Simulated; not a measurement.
A self-consistent single point of a (100) slab of AlB2 (cut from a parent of space group no. 191; 9 atoms in the cell) with the unnamed code.

Level of theory: PBEsol, PAW files made with PBE (plane waves; the unnamed code).

```xyz
9
Lattice="3.0010 0.0000 0.0000 0.0000 3.2502 0.0000 0.0000 0.0000 20.9304" Properties=species:S:1:pos:R:3 pbc="T T T"
Al     0.7502     0.0000     7.8663
B      2.2507     1.6251     7.0000
B      2.2507     1.6251     8.7326
Al     2.2507     0.0000    10.4652
B      0.7502     1.6251     9.5989
B      0.7502     1.6251    11.3315
Al     0.7502     0.0000    13.0641
B      2.2507     1.6251    12.1978
B      2.2507     1.6251    13.9304
```

Reference input (self-consistent single point, DFT, PBEsol, plane waves, PAW files made with PBE): basis.ecutwfc = 420 eV; kpoints.mp_grid.grid = 10 9 1; hamiltonian.xc = pbesol; hamiltonian.pseudopotentials = {kind: paw} (the program's default PAW files); scf.occupations.method = gaussian; scf.occupations.width = 0.1 eV. This run's input differs from it in these lines:

Input for the unnamed code:
```diff
@@ -19,3 +19,3 @@
 kpoints:
-  mp_grid: { grid: [10, 9, 1] }
+  mp_grid: { grid: [8, 7, 1] }
 hamiltonian:
```

The program printed (abridged):

```
SCF iter   1: F=—  HF=-2489.169689 eV  |F-HF|=—  |Δ(HF+E_count)|=         —  Δρ=5.29e-2  dr2=1.52e1  ethr=3.10e-3  ⟨swp⟩=9.0  Hψ=3337  notcnv=0  defer=4
all-band conjugate gradients solve this SCF's bands
preconditioner: auto → LDOS
SCF iter   2: F=—  HF=-2485.330359 eV  |F-HF|=—  |Δ(HF+E_count)|=    3.84e0  Δρ=2.33e-2  dr2=2.24e0  ethr=3.10e-3  ⟨swp⟩=4.0  Hψ=1406  notcnv=0  defer=66
   [... lines left out ...]
SCF iter   6: F=—  HF=-2484.830091 eV  |F-HF|=—  |Δ(HF+E_count)|=   1.41e-6  Δρ=1.03e-4  dr2=5.96e-5  ethr=2.96e-6  ⟨swp⟩=2.1  Hψ=605  notcnv=0  defer=62
SCF iter   7: F=—  HF=-2484.830088 eV  |F-HF|=—  |Δ(HF+E_count)|=   3.04e-6  Δρ=2.66e-5  dr2=2.87e-6  ethr=2.21e-7  ⟨swp⟩=2.1  Hψ=665  notcnv=0  defer=62
SCF iter   8: F=—  HF=-2484.830089 eV  |F-HF|=—  |Δ(HF+E_count)|=   7.16e-7  Δρ=6.93e-6  dr2=1.18e-7  ethr=1.06e-8  ⟨swp⟩=2.5  Hψ=715  notcnv=0  defer=62
SCF iter   9: F=-2484.830089 eV  HF=-2484.830089 eV  |F-HF|=1.26e-8  |Δ(HF+E_count)|=   2.70e-7  Δρ=1.50e-6  dr2=1.37e-8  ethr=3.70e-10  ⟨swp⟩=16.8  Hψ=3372  notcnv=0
SCF 1 converged in 9 iterations: F = -2484.830089 eV  dr2 = 1.37e-8
Free energy (F): -2484.830089 eV
Internal energy: -2484.818381 eV  (E = F + TS)
E sigma→0 (E₀):  -2484.824235 eV
Entropy (-TS):   -0.011708 eV (-1.301 meV/atom)
Fermi energy:    0.589479 eV
--- Forces (eV/Å), atoms counted from 1 ---
  atom   1  Al     0.00000000     0.00000000    -1.85247189
  atom   2  B      0.00000000     0.00000000     1.09344360
  atom   3  B      0.00000000     0.00000000    -0.10568446
  atom   4  Al     0.00000000     0.00000000     0.00000000
  atom   5  B      0.00000000     0.00000000     0.37996421
  atom   6  B      0.00000000     0.00000000    -0.37996421
  atom   7  Al     0.00000000     0.00000000     1.85247189
  atom   8  B      0.00000000     0.00000000     0.10568446
  atom   9  B      0.00000000     0.00000000    -1.09344360
--- Stress (GPa, compression-positive) ---
       -5.022929       0.000000       0.000000
        0.000000      -5.883264       0.000000
        0.000000       0.000000       1.380272
  P = ⅓ Tr σ = -3.1753 GPa (-31.753 kbar)
  The stress holds the Pulay correction. Without it, at fixed plane waves, as pw.x and ABINIT print it: P = -3.2234 GPa
```

The run converged in 9 iterations. Against the reference run the free energy rises by 3.6 meV/atom and the largest force goes from 1.781 to 1.852 eV/Å.

The starting cell has typed, rounded lattice constants, without a prior relaxation at this level. The slab is cut from that crystal, and its faces are unrelaxed. Its lattice was rescaled by up to half a per cent. Spin polarisation is off, though cut faces can carry moments; the slab shows no gap. Forces in this geometry exceed 1 eV/Å.
